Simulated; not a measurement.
A set of cells, compared by their volume per atom.

Cell A: BeTe (zinc blende, F-43m), 2 atoms in the cell, k-point mesh 10×10×10 on the run's own vectors.
```
CELL_PARAMETERS angstrom
      0.00000     2.83146     2.83146
      2.83146     0.00000     2.83146
      2.83146     2.83146     0.00000
ATOMIC_POSITIONS crystal
  Be 0.00000 0.00000 0.00000
  Te 0.25000 0.25000 0.25000
```

Cell B: BeTe (wurtzite, P6₃mc), 4 atoms in the cell; this is a cell whose start was taken from, or built on, an entry of a structure database, and that this text hasn't matched to a measured one, k-point mesh 12×12×6 on the run's own vectors.
```yaml
crystal:
  lattice:
    - [3.99043, 0.00000, 0.00000]
    - [-1.99521, 3.45581, 0.00000]
    - [0.00000, 0.00000, 6.58633]
  atoms:
    - { symbol: Be, position: [0.66667, 0.33333, 0.50067] }
    - { symbol: Be, position: [0.33333, 0.66667, 0.00067] }
    - { symbol: Te, position: [0.66667, 0.33333, 0.87433] }
    - { symbol: Te, position: [0.33333, 0.66667, 0.37433] }
```

Cell C: BeTe (P6₃/mmc), 4 atoms in the cell; this is a structure built by hand that this text hasn't matched to a measured one, k-point mesh 12×12×6 on the run's own vectors.
```xyz
4
Lattice="4.0333 0.0000 0.0000 -2.0166 3.4929 0.0000 0.0000 0.0000 8.7089" Properties=species:S:1:pos:R:3 pbc="T T T"
Be     0.0000     2.3286     2.1772
Te     0.0000     2.3286     6.5316
Be     2.0166     1.1643     6.5316
Te     2.0166     1.1643     2.1772
```

Cell D: BeTe (rock salt, Fm-3m), 2 atoms in the cell; this is a structure built by hand that this text hasn't matched to a measured one; metallic (partly filled levels) with PBE, k-point mesh 12×12×12 on the run's own vectors.
```yaml
crystal:
  lattice:
    - [0.00000, 2.67964, 2.67964]
    - [2.67964, 0.00000, 2.67964]
    - [2.67964, 2.67964, 0.00000]
  atoms:
    - { symbol: Be, position: [0.00000, 0.00000, 0.00000] }
    - { symbol: Te, position: [0.50000, 0.50000, 0.50000] }
```

Plane-wave PAW calculations with the program, its PAW set soft_1. Each column's cells are at rest at that level. The structures are the rest points that the relaxations reached, not proven lowest. The meshes named are those of the closing points.

Values (Å³):

| cell | PBE | r2SCAN (own geometry) |
|---|---|---|
| A | 22.70 | 22.63 |
| B | 22.71 | 22.63 |
| C | 30.67 | 28.65 |
| D | 19.24 | 19.36 |

With PBE the value is lowest for D and highest for C. With r2SCAN (own geometry) the value is lowest for D and highest for C.
